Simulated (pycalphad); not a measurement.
Computed with pycalphad from the COST 507 light-alloy database (1999), at 1 atm. The data set is of 1999 and partly superseded. Diffusion is slow at the low end, where real alloys seldom reach equilibrium.

Molar enthalpy of Al-20.28W (wt.%) in equilibrium (SER reference):

| T (°C) | H (kJ/mol) | phases |
|---|---|---|
| 1577 | 57.29 | liquid |
| 1502 | 54.91 | liquid |
| 1427 | 52.54 | liquid |
| 1352 | 50.16 | liquid |
| 1277 | 47.78 | liquid |
| 1202 | 45.02 | liquid + AL4W |
| 1127 | 41.16 | liquid + AL4W |
| 1052 | 38.06 | liquid + AL4W |
| 977 | 35.29 | liquid + AL4W |
| 902 | 32.69 | liquid + AL4W |
| 827 | 29.78 | liquid + AL5W |
| 752 | 27.33 | liquid + AL5W |
| 677 | 22.07 | liquid + AL12W |
| 602 | 13.90 | fcc + AL12W |
| 527 | 11.54 | fcc + AL12W |
| 452 | 9.28 | fcc + AL12W |
| 377 | 7.11 | fcc + AL12W |
| 302 | 4.99 | fcc + AL12W |
| 227 | 2.94 | fcc + AL12W |

Cooling from 1277 °C to 602 °C, across the freezing range, releases 33.9 kJ/mol, or 1040 J/g. The slope is 32 J/(mol K) in the liquid and 31 J/(mol K) just below the solidus, where it includes any heat of precipitation. Liquidus 1214 °C, solidus 660 °C. Changes were sought between steps of 75 K, so a narrower field can be missed.

Database names, with the compositions (at.%) that they take in these runs: AL4W: Al 80 W 20; AL5W: Al 83 W 17; AL12W: Al 92 W 8.
